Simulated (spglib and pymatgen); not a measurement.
Total pair distribution g(r) of the ideal crystal, all pairs weighted alike, broadened by a Gaussian of σ = 0.08 Å:

```
r (Å) | g(r)
      1.8 |  0.00
      1.9 |  0.04
      2.0 | #### 0.76
      2.1 | #################### 3.96
      2.2 | ############################## 6.02
      2.3 | ############## 2.83
      2.4 | ### 0.51
      2.5 |  0.04
      2.6 |  0.00
      2.7 |  0.02
      2.8 | ## 0.31
      2.9 | ###### 1.29
      3.0 | ###### 1.30
      3.1 | ## 0.50
      3.2 | # 0.10
      3.3 | # 0.13
      3.4 | ### 0.54
      3.5 | ###### 1.11
      3.6 | ########### 2.31
      3.7 | ########### 2.23
      3.8 | #### 0.72
      3.9 | ### 0.51
      4.0 | ####### 1.45
      4.1 | ##### 1.06
      4.2 | ### 0.68
      4.3 | ###### 1.21
      4.4 | ####### 1.39
      4.5 | ##### 1.02
      4.6 | ## 0.46
      4.7 | ### 0.52
      4.8 | ## 0.41
      4.9 | # 0.21
      5.0 | #### 0.82
      5.1 | ######## 1.51
      5.2 | ######## 1.62
      5.3 | ######## 1.58
      5.4 | ###### 1.20
      5.5 | ##### 0.97
      5.6 | ####### 1.35
      5.7 | ####### 1.48
      5.8 | ###### 1.23
      5.9 | #### 0.74
      6.0 | ## 0.45
```

Which structure gives this pair distribution?
A. ScBe13, Fm-3c (No. 226), a = b = c = 10.0456 Å, α = β = γ = 90.00°
B. BeH2, Ibam (No. 72), a = 4.1016 Å, b = 8.9605 Å, c = 7.6358 Å, α = β = γ = 90.00°
C. Sc2Te3, Fddd, origin choice 1 (No. 70), a = 8.3268 Å, b = 11.7685 Å, c = 24.8594 Å, α = β = γ = 90.00°
D. BeTe, P6₃mc (No. 186), a = b = 3.9966 Å, c = 6.5868 Å, α = β = 90.00°, γ = 120.00°

A, ScBe13, Fm-3c (No. 226), a = b = c = 10.0456 Å, α = β = γ = 90.00°

Other candidates: BeH2, DFT-relaxed, Materials Project mp-768203; Sc2Te3, DFT-relaxed, Materials Project mp-12383; BeTe, DFT-relaxed, Materials Project mp-1183441.

Coordinates from mp-972891 of the Materials Project (computed, not measured). Worked out with spglib and pymatgen to 0.01 Å.
